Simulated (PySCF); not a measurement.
Gas-phase reaction: Al2O2 + AlCl = AlOCl + Al2O

Energies from PySCF, thermal terms from the rigid-rotor harmonic-oscillator model, ideal gas at 1 bar. Table values come from the NASA 1993 polynomials. After a fit of one offset per element over all species, the range-separated, M06-2X, PBE0/def2-QZVP and CCSD(T)/def2-TZVPP enthalpies, where run, lie to one side of the table for Al2O2 (+36 kJ/mol), AlCl (-22 kJ/mol), AlOCl (+112 kJ/mol), Al2O (-34 kJ/mol): a fault of the table's entry, another state or a shared error of the levels is possible; this was not checked at source. S°(298 K) at PBE0/def2-TZVP differs from the NASA 1993 table for Al2O2 (-11 J/mol/K), AlOCl (+8 J/mol/K), Al2O (+6 J/mol/K); whether the harmonic model or the table's entry is off was not settled. † marks an energy on the PBE0/def2-TZVP geometry and frequencies. MP2 and CCSD(T) freeze the core. All species are closed-shell singlets. For this reaction the table lies outside the span of B3LYP, CCSD(T), M06-2X, MP2, PBE0, r2SCAN, ωB97M-V, ωB97X-V in their largest bases here; which side is off was not settled. MP2 isn't extrapolated to the basis-set limit; its ΔH°(298 K) is 30.6 kJ in def2-SVP and 46.0 kJ in def2-TZVPP. CCSD(T) isn't extrapolated to the basis-set limit; its ΔH°(298 K) is 40.0 kJ in def2-SVP and 50.4 kJ in def2-TZVPP. The harmonic model lacks anharmonicity and excited electronic states, which grow with temperature; levels with a mode under 35 cm⁻¹ are left out. Strong static correlation: Al2O2. Soft modes under 120 cm⁻¹ make the harmonic entropy rough for Al2O. The table's entry may be an old estimate for Al2O2, AlCl, AlOCl, Al2O (not checked at source). Warning, large T1 diagnostic: Al2O, Al2O2, AlOCl (CCSD(T)/def2-SVP†, CCSD(T)/def2-TZVPP†).

ΔH° and ΔS° at 298 K: table -47 kJ, -8 J/K; BLYP/def2-TZVP† 38 kJ, 18 J/K; CCSD(T)/def2-SVP† 40 kJ, 18 J/K; CCSD(T)/def2-TZVPP† 50 kJ, 18 J/K; MP2/def2-SVP† 31 kJ, 18 J/K.

With the heat capacities included, give log10 K at 800, 1000, 1200, 1400, 2500 K for each.


| T (K) | table | BLYP/def2-TZVP† | CCSD(T)/def2-SVP† | CCSD(T)/def2-TZVPP† | MP2/def2-SVP† |
|---|---|---|---|---|---|
| 800 | 2.7 | -1.5 | -1.6 | -2.3 | -1.0 |
| 1000 | 2.1 | -0.9 | -1.0 | -1.6 | -0.5 |
| 1200 | 1.7 | -0.6 | -0.6 | -1.1 | -0.2 |
| 1400 | 1.4 | -0.3 | -0.4 | -0.8 | 0.0 |
| 2500 | 0.7 | 0.4 | 0.4 | 0.2 | 0.6 |
Ten kJ in ΔG° is worth 0.65 decades in K at 800 K and 0.21 at 2500 K. Holding ΔH° and ΔS° at their 298 K values would give 0.6 (table), 0.1 (BLYP/def2-TZVP†), 0.1 (CCSD(T)/def2-SVP†) at 2500 K.
